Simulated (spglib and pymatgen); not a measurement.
Simulated powder pattern, Co Kα, λ = 1.79026 Å (kinematic, ideal powder, no thermal factors, no anomalous dispersion; the 14 strongest lines at most, above 1 %, up to 2θ = 90°):

```json
[
 {"2θ (°)": "15.53", "I/Imax (%)": "14"},
 {"2θ (°)": "21.06", "I/Imax (%)": "92"},
 {"2θ (°)": "30.66", "I/Imax (%)": "13"},
 {"2θ (°)": "34.57", "I/Imax (%)": "100"},
 {"2θ (°)": "35.77", "I/Imax (%)": "40"},
 {"2θ (°)": "39.70", "I/Imax (%)": "37"},
 {"2θ (°)": "45.43", "I/Imax (%)": "35"},
 {"2θ (°)": "47.83", "I/Imax (%)": "18"},
 {"2θ (°)": "51.52", "I/Imax (%)": "18"},
 {"2θ (°)": "53.65", "I/Imax (%)": "59"},
 {"2θ (°)": "56.25", "I/Imax (%)": "15"},
 {"2θ (°)": "63.85", "I/Imax (%)": "15"},
 {"2θ (°)": "66.94", "I/Imax (%)": "16"},
 {"2θ (°)": "86.39", "I/Imax (%)": "14"}
]
```

Question: Which structure gives this pattern?
(A) Tm2TeS2, Immm (No. 71), a = 4.1196 Å, b = 5.2719 Å, c = 13.2488 Å, α = β = γ = 90.00°
(B) Tm2SbTe, R-3m, hexagonal axes (No. 166), a = b = 4.3114 Å, c = 21.1346 Å, α = β = 90.00°, γ = 120.00°
(C) SmTmS2, R-3m, hexagonal axes (No. 166), a = b = 3.8838 Å, c = 19.5006 Å, α = β = 90.00°, γ = 120.00°
(D) TmAgTe2, P-42₁m (No. 113), a = b = 7.0911 Å, c = 4.6078 Å, α = β = γ = 90.00°

Answer: A, Tm2TeS2, Immm (No. 71), a = 4.1196 Å, b = 5.2719 Å, c = 13.2488 Å, α = β = γ = 90.00°

Other candidates: Tm2SbTe, DFT-relaxed, Materials Project mp-1216529; SmTmS2, DFT-relaxed, Materials Project mp-1218978; TmAgTe2, DFT-relaxed, Materials Project mp-1078600.

Coordinates from mp-1216554 of the Materials Project (computed, not measured). (spglib and pymatgen; tolerance 0.01 Å.)
